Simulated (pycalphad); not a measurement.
# Effect of Cu content in Al-Li-Cu

All values are pycalphad results on the COST 507 light-alloy database (1999) (1 atm), not direct measurements. These are 1990s assessments: newer ones move some temperatures and phases. Amounts are mole fractions of atoms. Diffusion is slow at the low end, where real alloys seldom reach equilibrium.

| alloy | liquidus (K) | first solid | solidus (K) | phases at 400 K |
|---|---|---|---|---|
| Al-2.42Li-0.61Cu (at.%) | 930 | fcc | 888 | fcc 0.94, ALCULI_T2 0.06 |
| Al-2.42Li-1.84Cu (at.%) | 923 | fcc | 824 | fcc 0.92, ALCULI_T1 0.07, ALCULI_T2 0.01 |
| Al-2.42Li-2.45Cu (at.%) | 919 | fcc | 807 | fcc 0.90, ALCULI_T1 0.09, ALCULI_TB 0.01 |
| Al-2.42Li-4.9Cu (at.%) | 904 | fcc | 806 | fcc 0.83, ALCULI_TB 0.11, ALCULI_T1 0.06 |
| Al-2.42Li-7.35Cu (at.%) | 889 | fcc | 806 | fcc 0.76, ALCULI_TB 0.21, ALCULI_T1 0.03 |
| Al-2.42Li-9.8Cu (at.%) | 872 | fcc | 806 | fcc 0.69, ALCULI_TB 0.30, ALCU_THETA under 0.01 |

Database names, with the compositions (at.%) that they take in these runs: ALCULI_TB: Al 60 Cu 32 Li 8; ALCULI_T1: Al 50 Li 25 Cu 25; ALCULI_T2: Al 57 Li 32 Cu 11; ALCU_THETA: Al 67 Cu 32.
